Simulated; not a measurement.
The gradient vanishes at this geometry of [butadiene]+.

```xyz
10

C      1.7623     0.1385    -0.5763
C      0.6472    -0.2227     0.1697
C     -0.6472     0.2227    -0.1697
C     -1.7623    -0.1385     0.5763
H      1.6682     0.7829    -1.4543
H      2.7606    -0.2110    -0.3061
H      0.7722    -0.8690     1.0438
H     -0.7722     0.8690    -1.0438
H     -2.7606     0.2110     0.3061
H     -1.6682    -0.7829     1.4543
```
Charge +1, spin multiplicity 2.

Problem. Minimum or saddle, according to PBE-D3(BJ)/def2-TZVP, unrestricted?

Solution. Minimum. Vibrational wavenumbers (cm⁻¹): 177, 284, 404, 466, 502, 882, 912, 976, 982, 1014, 1021, 1248, 1250, 1258, 1324, 1450, 1476, 1593, 3077, 3079, 3097, 3108, 3185, 3185. The finite-difference Hessian keeps the D3 coordination weights fixed. At this point <S²> = 0.76.
